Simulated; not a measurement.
# GeH2 (model cell, started as CdI2 type): a soft mode frozen in

Which phase does GeH2 (model cell, started as CdI2 type) fall into along its unstable mode, and how much energy does it gain?

Program: an electronic-structure code. Level of theory: DFT PBEsol, scalar-relativistic, plane waves, PAW. Results are calculated unless marked as measured.

The structure was built from a prototype and need not be the compound's stable phase.

## (1) The structure

The structure is trigonal, space group P-3m1 (No. 164). The conventional cell has a = 3.264 Å, b = 3.264 Å, c = 2.887 Å, α = 90.00°, β = 90.00°, γ = 120.00°. Ge has 6 H at 1.99 Å nearest. Nearest to H lie 3 Ge at 1.99 Å. Farther neighbours are not listed.

## (2) Response at finite wavevector

The cell comes from relaxations at this level that are not shown. Stability and thermal properties need the whole zone. Linear response on a 3×3×4 q mesh gives force constants as far as a supercell of that size would.

File input.yaml:

```yaml
crystal:
  lattice:
    - [3.2636993612, 0.0, 0.0]
    - [-1.6318496806, 2.8264465571, 0.0]
    - [0.0, 0.0, 2.887496109]
  atoms:
    - { symbol: Ge, position: [0.0, 0.0, 0.0] }
    - { symbol: H, position: [0.3333333333, 0.6666666667, 0.2221277422] }
    - { symbol: H, position: [0.6666666667, 0.3333333333, 0.7778722578] }
kpoints:
  mp_grid: { grid: [12, 12, 16] }
hamiltonian:
  xc: pbesol
scf:
  occupations: { method: methfessel_paxton, width: 0.15 }
output:
  eigenvalues: true
phonons:
  method: dfpt
  qmesh: [3, 3, 4]
  temperatures: { t_max: 1000, t_step: 50 }
  qpath:
    path:
      - [[0.0, 0.0, 0.0], [0.5, 0.0, 0.0], [0.33333333, 0.33333333, 0.0], [0.0, 0.0, 0.0], [0.0, 0.0, 0.5], [0.5, 0.0, 0.5], [0.33333333, 0.33333333, 0.5], [0.0, 0.0, 0.5]]
      - [[0.5, 0.0, 0.5], [0.5, 0.0, 0.0]]
      - [[0.33333333, 0.33333333, 0.5], [0.33333333, 0.33333333, 0.0]]
    npoints: 10
```

Launch:

```bash
$ dft run input.yaml --threads 4 --pin off --max-ram 7168MiB --backend cpu --events-out ev --progress --plain --runs-dir out
```

Numbers of over 12 decimals in the logs are rounded to 6 here.

The log of the run:

```text
Warning: phonons: the dynamical matrix that this run interpolates holds no multipole term above the dipole-dipole one, and a site of this crystal is no centre of inversion, so its interpolated transverse optical and acoustic branches and sound speeds can stay off near Gamma, and the density of states and the thermodynamics with them. What a run solves at a wave vector of phonons.qpoints, Gamma apart, where the deck admits one, is free of this, and under fd what a larger phonons.supercell samples
Engine: dft, aarch64-unknown-linux-gnu
Pseudopotentials: kind: paw
Pseudopotential: Ge, paw, valence charge 14, recommended cutoff 420 eV (normal), Ge.paw
Pseudopotential: H, paw, valence charge 1, recommended cutoff 420 eV (normal), H.paw
Functional definition: PBEsol
  exchange = pbesol_x
  correlation = pbesol_c
Crystal: 3 atoms, lattice volume = 26.636 Å³
Basis set: ecut = 420 eV, 525 PW (Γ), exchange–correlation on 48×48×40 points (8 copies of the dense FFT grid, shifted against one another)
Bands: 12, of which v1, the nominal top of the filled ones, is band 8 counted from 1 (7 counted from 0)
Symmetry: 12 space group operations
k-points: 255 of 2304
Non-local potential: Ge, projectors of the file, l = 0: 2, l = 1: 2, l = 2: 3, l = 3: 1
Non-local potential: H, projectors of the file, l = 0: 2, l = 1: 1
PAW form: soft (Blöchl's): semilocal exchange-correlation on the pseudo side does not see the compensation charge
PAW frozen core: Ge, regenerated for the run's functional, and the local potential with it (the file was generated under x = pbe(κ = 0.804, μ = 0.219515), c = pbe(β = 0.066725))
PAW one-centre angular grid: Ge, 590 points (default); XC on 64 Gauss nodes
PAW one-centre angular grid: H, 110 points (default); XC on 64 Gauss nodes
Initial density: superposition of atomic densities (neutral atoms: chi_scale 0, normalization atom), corrected by the library's trained network
Initial wavefunctions: pseudopotential atomic-orbital guess
Functional: x = pbesol(κ = 0.804, μ = 0.123457), c = pbesol(β = 0.046)
SCF iter   1: F=—  HF=-4283.290627 eV  |F-HF|=—  |Δ(HF+E_count)|=         —  Δρ=3.81e-3  dr2=1.68e-3  ethr=1.77e-3  ⟨swp⟩=4.8  Hψ=15362  notcnv=0
preconditioner: auto → none  [metal: Δε(μ)=0.025 eV  Ē_g=23.492 eV  σ=0.150 eV  W_gap=0.14  n_scr=8 (ndim 8)  ℏωp=28.8 eV  f_vac=0.000  D(μ)=0.40/eV (n_scr^D=0)  sad-step TF]
SCF iter   2: F=—  HF=-4283.289962 eV  |F-HF|=—  |Δ(HF+E_count)|=   6.65e-4  S|Δr|=    0.00e0  Δρ=1.89e-3  dr2=4.29e-4  ethr=1.05e-5  ⟨swp⟩=2.1  Hψ=6936  notcnv=0
SCF iter   3: F=—  HF=-4283.289941 eV  |F-HF|=—  |Δ(HF+E_count)|=   2.11e-5  S|Δr|=    0.00e0  Δρ=3.93e-4  dr2=2.46e-5  ethr=2.68e-6  ⟨swp⟩=1.0  Hψ=3022  notcnv=0
SCF iter   4: F=—  HF=-4283.289936 eV  |F-HF|=—  |Δ(HF+E_count)|=   5.19e-6  S|Δr|=    0.00e0  Δρ=7.21e-5  dr2=8.45e-7  ethr=1.54e-7  ⟨swp⟩=2.0  Hψ=4991  notcnv=0
SCF iter   5: F=—  HF=-4283.289936 eV  |F-HF|=—  |Δ(HF+E_count)|=   3.95e-7  S|Δr|=    0.00e0  Δρ=1.28e-5  dr2=1.57e-8  ethr=5.28e-9  ⟨swp⟩=2.0  Hψ=5020  notcnv=0
SCF iter   6: F=—  HF=-4283.289936 eV  |F-HF|=—  |Δ(HF+E_count)|=   5.80e-8  S|Δr|=    0.00e0  Δρ=2.22e-6  dr2=1.21e-9  ethr=9.80e-11  ⟨swp⟩=2.0  Hψ=5052  notcnv=0
SCF iter   7: F=—  HF=-4283.289936 eV  |F-HF|=—  |Δ(HF+E_count)|=  6.18e-11  S|Δr|=    0.00e0  Δρ=5.06e-7  dr2=4.29e-11  ethr=7.59e-12  ⟨swp⟩=2.1  Hψ=3750  notcnv=0
SCF iter   8: F=-4283.289936 eV  HF=-4283.289936 eV  |F-HF|=1.82e-12  |Δ(HF+E_count)|=  1.46e-11  S|Δr|=    0.00e0  Δρ=2.89e-8  dr2=1.86e-13  ethr=1.00e-12  ⟨swp⟩=5.3  Hψ=11389  notcnv=0
SCF 1 converged in 8 iterations: F = -4283.289936 eV  dr2 = 1.86e-13
  greatest PAW one-centre occupation: 0.998 electrons in one spin orbital (limit 2), on the Ge atom at site 0 (counted from 0), in its partial waves of l = 2
Initial density: read from a saved state, or passed on in memory by an earlier SCF of this step, an earlier step, the calling program or the single point that the run made first
iter 1 solved again at ethr=1.63e-8 eV; its pass at ethr=3.10e-3 eV (dr2=2.61e-6 eV) is discarded
SCF iter   1: F=—  HF=-4283.289936 eV  |F-HF|=—  |Δ(HF+E_count)|=         —  Δρ=1.05e-7  dr2=1.81e-12  ethr=1.63e-8  ⟨swp⟩=3.0  Hψ=23671  notcnv=0
eigensolver tolerance schedule: the retry pair's looser diagonalisation over-reported the residual by 1442541.75 of it (diagonalisation noise at an unbounded share of the residual, at the tolerance the schedule requests for it); recorded, not acted on — ethr = c·dr2/N_el stays at c = 1.0e-1
preconditioner: auto → none  [metal: Δε(μ)=0.052 eV  Ē_g=23.538 eV  σ=0.150 eV  W_gap=0.28  n_scr=8 (ndim 8)  ℏωp=28.8 eV  f_vac=0.000  D(μ)=0.38/eV (n_scr^D=0)]
SCF iter   2: F=—  HF=-4283.289936 eV  |F-HF|=—  |Δ(HF+E_count)|=   8.33e-8  S|Δr|=    0.00e0  Δρ=7.04e-8  dr2=1.11e-12  ethr=1.00e-12  ⟨swp⟩=4.3  Hψ=11764  notcnv=0
SCF iter   3: F=-4283.289936 eV  HF=-4283.289936 eV  |F-HF|=3.64e-12  |Δ(HF+E_count)|=    0.00e0  S|Δr|=    0.00e0  Δρ=3.90e-8  dr2=3.55e-13  ethr=1.00e-12  ⟨swp⟩=1.0  Hψ=7152  notcnv=0
SCF 2 converged in 3 iterations: F = -4283.289936 eV  dr2 = 3.55e-13
phonons: the bands overlap, so this run is a metal and interpolates without the dipole-dipole term. If the crystal is really an insulator or semiconductor, its LO-TO splitting is missing
NSCF: frozen V_eff on 255 k-points
NSCF: frozen V_eff on 632 k-points
DFPT response loops at q = (0, 0, 0) (fractional): preconditioner auto → Kerker (q_TF=auto, 2.506 Å⁻¹) (partly filled bands, converged f_vac=0.000); β = 1.00, the filter's whole step (`scf.mixing.beta` (0.50) is not read by the response loops under this deck's `scf.mixing.preconditioner`; to damp them name `kerker` or `kerker_dos`, under which they read `scf.mixing.beta`, and type it under 1.00, their step now; both keys bind the ground state too); Broyden in place of MSR1
NSCF: frozen V_eff on 2496 k-points
DFPT response loops at q = (0, 0, 0.25) (fractional): mixed as the last ones told, above
NSCF: frozen V_eff on 1264 k-points
DFPT response loops at q = (0, 0, -0.5) (fractional): mixed as the last ones told, above
NSCF: frozen V_eff on 2496 k-points
DFPT response loops at q = (0, 0.333333, 0) (fractional): mixed as the last ones told, above
NSCF: frozen V_eff on 2496 k-points
DFPT response loops at q = (0, 0.333333, 0.25) (fractional): mixed as the last ones told, above
NSCF: frozen V_eff on 2496 k-points
DFPT response loops at q = (0, 0.333333, -0.5) (fractional): mixed as the last ones told, above
NSCF: frozen V_eff on 2496 k-points
DFPT response loops at q = (0, 0.333333, -0.25) (fractional): mixed as the last ones told, above
NSCF: frozen V_eff on 2328 k-points
DFPT response loops at q = (0.333333, 0.333333, 0) (fractional): mixed as the last ones told, above
NSCF: frozen V_eff on 4608 k-points
DFPT response loops at q = (0.333333, 0.333333, 0.25) (fractional): mixed as the last ones told, above
NSCF: frozen V_eff on 2328 k-points
DFPT response loops at q = (0.333333, 0.333333, -0.5) (fractional): mixed as the last ones told, above
SCF converged after 8 iterations
Stability not checked: this state was not tested for a lower state beside it, because cold or Methfessel-Paxton smearing, or corrected tetrahedra, fill the levels in a way that the test cannot read (fill_not_monotonic; see scf.lower_state_search)
Free energy (F): -4283.289936 eV
Harris-Foulkes:  -4283.289936 eV  (|F-HF|=1.82e-12)
Internal energy: -4283.290214 eV  (E = F + TS)
E sigma→0 (E₀):  -4283.290005 eV
Entropy (-TS):   0.000279 eV (0.093 meV/atom)
Fermi energy:    7.956976 eV
--- Per-component energies (eV) ---
  E_band       = -151.878483
  E_kinetic    = 136.511624
  E_local      = -2346.587014  (includes V_loc(G=0)·N_el)
  E_nonlocal   = 419.670836
  E_hartree    = 1016.965019
  E_xc         = -92.493868
  E_vxc        = -87.483150  (∫ρ·V_xc dr)
  E_paw        = -1976.536777  (= ΣΔE_a)
  E_vpaw       = -307.919288  (= ΣTr[D̂ρ^β])
  E_aug_tail   = -0.001551  (compensation charges beyond the density's cutoff)
  E_ewald      = -1441.736420
  E_core_change = 0.917936  (= ΣΔE_core)
  E_smearing   = 0.000279  (= −TS)
  E_closure    = 0.000000  (closes the sum)
  Σ components = -4283.289936   (vs F -4283.289936, Δ=0.00e0)
--- Band table (eV; the first three rows and the last of 255) ---
  k-point 0: bands = [... 4 lower, -16.6360, -5.3447, 8.0037, 12.1042, 12.1042, 12.1877, 15.1904, 16.3476]
  k-point 1: bands = [... 4 lower, -16.6375, -5.2817, 7.7576, 12.1626, 12.1626, 12.2219, 14.3098, 17.2980]
  k-point 2: bands = [... 4 lower, -16.6417, -5.0936, 7.0437, 12.3125, 12.3349, 12.3349, 13.5286, 17.4823]
  k-point 254: bands = [... 4 lower, -16.5968, 2.9055, 3.4293, 3.4293, 6.1384, 9.8960, 9.8960, 21.1261]
--- Phonons (Γ-DFPT): 4 representative perturbations + reference (Σ response iterations 15) ---
  ASR residual: 1.504e-5 → 0.000e0 eV/Å²; symmetrization residual: 6.180e-7 eV/Å²
  ASR residual per site (eV/Å²): 1.50e-5 7.21e-7 7.21e-7
  Γ frequencies (cm⁻¹): -523.45 -523.45 0.00 0.00 0.00 531.77 929.71 929.71 931.17
--- Phonons (arbitrary-q DFPT): 10 irreducible q on the 3×3×4 mesh ---
  q = [0.0000, 0.0000, 0.0000] (star 1, of the zone-centre solve; hermiticity 5.84e-7, symmetrization 2.92e-12): -523.45 -523.45 0.00 0.00 0.00 531.77 929.71 929.71 931.17
  q = [0.0000, 0.0000, 0.2500] (star 2, 4 solved perturbations in 3488 linear systems a pass and spin channel, the states on 1248 of 2304 k-point pairs; hermiticity 1.65e-7, symmetrization 6.59e-12): -356.19 -356.19 83.13 83.13 88.45 644.47 890.18 899.87 899.87
  q = [0.0000, 0.0000, -0.5000] (star 1, 4 solved perturbations in 1774 linear systems a pass and spin channel, the states on 632 of 2304 k-point pairs; hermiticity 1.48e-5, symmetrization 7.40e-6): -256.25 -256.25 135.34 163.12 163.12 752.40 802.20 802.20 843.56
  q = [0.0000, 0.3333, 0.0000] (star 6, 6 solved perturbations on 1248 of 2304 k-point pairs; hermiticity 9.92e-8, symmetrization 2.15e-12): -90.73 25.17 124.24 381.37 424.21 516.27 719.43 839.50 895.60
  q = [0.0000, 0.3333, 0.2500] (star 6, 6 solved perturbations on 1248 of 2304 k-point pairs; hermiticity 1.31e-7, symmetrization 4.90e-12): -120.07 -117.33 107.69 280.32 400.20 530.01 771.96 823.57 895.93
  q = [0.0000, 0.3333, -0.5000] (star 6, 6 solved perturbations on 1248 of 2304 k-point pairs; hermiticity 1.04e-7, symmetrization 9.20e-13): -107.75 -96.60 142.35 368.94 423.50 476.86 760.33 814.95 880.65
  q = [0.0000, 0.3333, -0.2500] (star 6, 6 solved perturbations on 1248 of 2304 k-point pairs; hermiticity 8.19e-8, symmetrization 5.19e-12): -92.51 -89.57 136.86 256.17 467.07 517.60 774.36 814.06 871.84
  q = [0.3333, 0.3333, 0.0000] (star 2, 4 solved perturbations in 3152 linear systems a pass and spin channel, the states on 1164 of 2304 k-point pairs; hermiticity 7.95e-8, symmetrization 2.90e-8): -731.24 31.02 111.13 111.13 479.41 479.41 745.91 797.52 797.52
  q = [0.3333, 0.3333, 0.2500] (star 4, 4 solved perturbations in 6208 linear systems a pass and spin channel, the states on 2304 of 2304 k-point pairs; hermiticity 5.44e-8, symmetrization 3.64e-8): -455.95 27.38 27.38 100.79 387.27 387.27 690.69 842.85 842.85
  q = [0.3333, 0.3333, -0.5000] (star 2, 4 solved perturbations in 3152 linear systems a pass and spin channel, the states on 1164 of 2304 k-point pairs; hermiticity 4.32e-6, symmetrization 2.16e-6): -307.26 -193.63 -193.63 202.06 258.23 258.23 545.48 838.00 838.00
  sum rule: each row above includes the acoustic sum rule's correction from the zone centre's row sums; it moved no ω² by more than (0.44 cm⁻¹)²
  mesh force constants: q→R imaginary residual 0.00e0; ASR residual 1.504e-5 → 0.000e0 eV/Å²; symmetrization residual 3.997e-15 eV/Å²
  interpolated dispersion: 93 rows × 9 modes
  density of states and harmonic sums: on the 24×24×24 q-mesh, interpolated from the force constants of a 3×3×4 supercell (no non-analytic term)
  largest difference from the sums on the solved wave vectors: F 5.67e-3 eV, S 1.60e-5 and C_V 7.88e-6 eV/K
  zero-point energy: 0.227906 eV/cell   skipped modes (ω ≤ 0): 2364, of them read as no rigid motion or as one in doubt: 2361 (1.781e0 modes/cell left out, lowest -731.24 cm⁻¹)   left out of the sums: 1.98e-1 of the cell's modes: C_V's classical limit lies that fraction below 3 k_B per atom; for a crystal, a wire or a layer, F and S can be off by more, and a phonons.interpolated_qmesh denser along its periods is the remedy for the sampling
```

Wall time 4.2 min (4 threads of Arm Neoverse V2, shared host); peak memory 1.9 GiB.

The column dr2 measures how far the density is from self-consistency, as an energy; F and HF (Harris–Foulkes) agree once it is small.

This step gave:

```
volume per atom                                         : 8.879 Å³
gap on the k-mesh                                       : 0 eV
sum-rule residual before enforcement                    : 1.50e-5 eV/Å²
lowest frequency on the path                            : -731.2 cm⁻¹
point group                                             : -3m
highest frequency on the path or at a solved wavevector : 936.7 cm⁻¹
highest optical mode at the zone centre (no LO-TO term) : 931.2 cm⁻¹
lowest optical zone-centre mode                         : -523.5 cm⁻¹
lowest mode on the q mesh (acoustic modes at Γ apart)   : -731.2 cm⁻¹
```

Frequencies (cm⁻¹) solved at each irreducible wavevector; negative means imaginary. Frequencies by wavevector, by row:

```tsv
q in reciprocal lattice units	star	mode 1	mode 2	mode 3	mode 4	mode 5	mode 6	mode 7	mode 8	mode 9
0 0 0	1	-523.5	-523.5	0	0	0	531.8	929.7	929.7	931.2
0 0 0.25	2	-356.2	-356.2	83.1	83.1	88.5	644.5	890.2	899.9	899.9
0 0 -0.5	1	-256.2	-256.2	135.3	163.1	163.1	752.4	802.2	802.2	843.6
0 0.3333 0	6	-90.7	25.2	124.2	381.4	424.2	516.3	719.4	839.5	895.6
0 0.3333 0.25	6	-120.1	-117.3	107.7	280.3	400.2	530	772	823.6	895.9
0 0.3333 -0.5	6	-107.8	-96.6	142.3	368.9	423.5	476.9	760.3	815	880.6
0 0.3333 -0.25	6	-92.5	-89.6	136.9	256.2	467.1	517.6	774.4	814.1	871.8
0.3333 0.3333 0	2	-731.2	31	111.1	111.1	479.4	479.4	745.9	797.5	797.5
0.3333 0.3333 0.25	4	-455.9	27.4	27.4	100.8	387.3	387.3	690.7	842.9	842.9
0.3333 0.3333 -0.5	2	-307.3	-193.6	-193.6	202.1	258.2	258.2	545.5	838	838
```

Interpolated from a 3×3×4 q mesh. Phonon branches along the path, in cm⁻¹:

```tsv
point	branch 1	branch 2	branch 3	branch 4	branch 5	branch 6	branch 7	branch 8	branch 9
Γ	-524	-524	0	0	0	532	930	930	931
halfway	-169	44	120	215	387	566	724	901	912
M	-270	-52	52	299	516	537	704	816	834
halfway	-562	37	44	173	462	572	714	805	831
K	-731	31	111	111	479	479	746	798	798
halfway	-166	42	137	201	469	517	692	877	919
Γ	-524	-524	0	0	0	532	930	930	931
halfway	-356	-356	83	83	88	644	890	900	900
A	-256	-256	135	163	163	752	802	802	844
halfway	-128	81	127	390	404	534	803	814	871
L	-309	-88	144	281	374	572	646	823	871
halfway	-321	-125	118	248	294	428	601	841	849
H	-307	-194	-194	202	258	258	546	838	838
halfway	-136	104	121	400	406	474	764	811	886
A	-256	-256	135	163	163	752	802	802	844
jump to L	-309	-88	144	281	374	572	646	823	871
halfway	-222	-80	84	286	416	558	680	813	873
M	-270	-52	52	299	516	537	704	816	834
jump to H	-307	-194	-194	202	258	258	546	838	838
halfway	-456	27	27	101	387	387	691	843	843
K	-731	31	111	111	479	479	746	798	798
```

The phonon branches as a text plot (rows in cm⁻¹):

```
    902 |******      **********      ****     ***   ****
    832 |    * **** * *        **********************************
    763 |  * **   ****  *       ***  **         *  *           **
    693 |   *  ***   ***       *   *   *       *  *   *****  **
    624 |            **      **     *   ***  **  *  **     **
    554 |****  **** *   *****          **  **   *   *******
    485 |    ***** *   *             **  *              ***    **
    415 |   **    * *   *            **   *    **     **     **
    346 |     *      **             * ****   *****  **      *
    276 |  *   **                  *   ********  ** ********
    207 |   *    *     *          *        ***    **       *
    137 |  ***    *******      ************   ********      *  **
     68 | *** ***** ******* ***     **         **     *****  ****
     -1 |**  *    ***    ****                *               *
    -71 |    ****    **            *  ****    *  *  *******
   -140 |   * *        *           ****   ** * ****        **
   -210 |             *           *        ** *   **  ***
   -279 |  *   *        *      ***     **   **      **   **
   -349 |       *        *    *          ***               **
   -418 | *              *   *
   -488 |**          *    * *                                *
   -557 |        *         *                                  *
   -627 |
   -696 |         ***                                          **
         Γ     M   K       Γ     A      L   H     A|L    M|H    K
```

Symmetry leaves 10 wavevectors to solve. The lowest mode among them, the acoustic zeros apart, lies at q = (0.333, 0.333, 0) and is imaginary, 731.2i cm⁻¹, so the energy falls along it.

## (3) The mode frozen in, largest atomic shift 0 Å

The mode followed lies at q = (0.333, 0.333, 0) with frequency 731.2i cm⁻¹, the softest among the wavevectors solved. At small amplitude the distorted cell has space group no. 147 by a symmetry search on the positions. The undistorted cell that holds it gives the zero of energy on the same k mesh.

System of this step: GeH2 (model cell, started as CdI2 type). Symmetry: P-3m1, No. 164, trigonal system. The conventional cell has a = 3.264 Å, b = 3.264 Å, c = 2.887 Å, α = 90.00°, β = 90.00°, γ = 120.00°. Nearest to Ge lie 6 H at 1.99 Å. Nearest to H lie 3 Ge at 1.99 Å. Farther neighbours are not listed.

File input.yaml:

```yaml
crystal:
  lattice:
    - [0.0, 0.0, -2.887496109]
    - [-1.0e-10, -5.6528931142, 0.0]
    - [-4.8955490418, -2.8264465571, 0.0]
  atoms:
    - { symbol: Ge, position: [0.0, 0.0, 0.0] }
    - { symbol: Ge, position: [0.0, 0.6666666667, 0.6666666667] }
    - { symbol: Ge, position: [0.0, 0.3333333333, 0.3333333333] }
    - { symbol: H, position: [0.7778722578, 0.3333333333, 0.6666666667] }
    - { symbol: H, position: [0.7778722578, 0.0, 0.3333333333] }
    - { symbol: H, position: [0.7778722578, 0.6666666667, 1.0] }
    - { symbol: H, position: [0.2221277422, 0.6666666667, 0.3333333333] }
    - { symbol: H, position: [0.2221277422, 0.3333333333, 0.0] }
    - { symbol: H, position: [0.2221277422, 1.0, 0.6666666667] }
kpoints:
  mp_grid: { grid: [10, 6, 6] }
hamiltonian:
  xc: pbesol
scf:
  occupations: { method: methfessel_paxton, width: 0.15 }
output:
  forces: true
  stress: true
  eigenvalues: true
```

The log of the run:

```text
[...]
Crystal: 9 atoms, lattice volume = 79.909 Å³
Basis set: ecut = 420 eV, 1569 PW (Γ), exchange–correlation on 40×80×80 points (8 copies of the dense FFT grid, shifted against one another)
Bands: 33, of which v1, the nominal top of the filled ones, is band 24 counted from 1 (23 counted from 0)
Symmetry: 36 space group operations
[...]
k-points: 54 of 360
[...]
k-point 0: bands = [... 20 lower, 1.4254, 1.4254, 8.0103, 12.1075, 12.1075, 12.1898, 15.1919, 15.7595, ... 4 higher]
  k-point 1: bands = [... 20 lower, 2.5832, 3.2305, 7.8359, 9.6552, 11.6668, 13.9138, 14.0741, 14.1507, ... 4 higher]
  k-point 2: bands = [... 20 lower, 4.0023, 5.6019, 7.0287, 7.2290, 11.2159, 11.3471, 12.6365, 14.7752, ... 4 higher]
  k-point 53: bands = [... 20 lower, 2.8929, 5.9996, 5.9996, 5.9996, 8.8121, 8.8121, 8.8121, 12.0179, ... 4 higher]
[key lines of the parts left out:]
SCF converged after 5 iterations
Free energy (F): -12849.874266 eV
Fermi energy:    7.981622 eV
P = ⅓ Tr σ = 0.4859 GPa (4.859 kbar)
```

Run time: 1.3 s. Hardware: 4 threads; peak memory 0.42 GiB.

Numbers from this step:

* pressure: 0.4859 GPa
* energy from the undistorted cell: 0 meV/atom

The run ends at a pressure of 0.49 GPa, with forces up to 0.019 eV/Å.

(Part 1 of 2 ends here.)

[Logs are printed without paths, hosts, clocks, repeated set-up lines and the standing remarks that a program may print on its own settings, such as how far it seeks lower states.]

[Hosts, paths, dates, database ids (printed as entryN), source tags and the programs' standing remarks are cut or masked in the printed files.]
